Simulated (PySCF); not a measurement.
Gas-phase reaction: F₂ + C₃H₈ + CH₂ → 2 C₂H₅F

Energies from PySCF, thermal terms from the rigid-rotor harmonic-oscillator model, ideal gas at 1 bar. † marks an energy on the PBE0/def2-TZVP geometry and frequencies; other levels use their own. 6-31G* has spherical d functions here. Open shells (unrestricted): CH₂ (multiplicity 3); the rest are closed-shell singlets. B3LYP is the form with VWN-RPA correlation.

B3LYP/6-31G* gives ΔH°(298 K) = -816 kJ.

### Question
What do PBE0/def2-QZVP†, LDA/def2-TZVP†, PBE0/def2-SVP† give?

### Answer
PBE0/def2-QZVP†: -833 kJ; LDA/def2-TZVP†: -906 kJ; PBE0/def2-SVP†: -836 kJ. For scale, ΔH°(298 K) is -816 kJ at this level, -839 kJ at ωB97M-V/def2-TZVP†, and runs from -928 to -740 kJ over the 20 levels computed († marks an energy on the PBE0/def2-TZVP geometry).
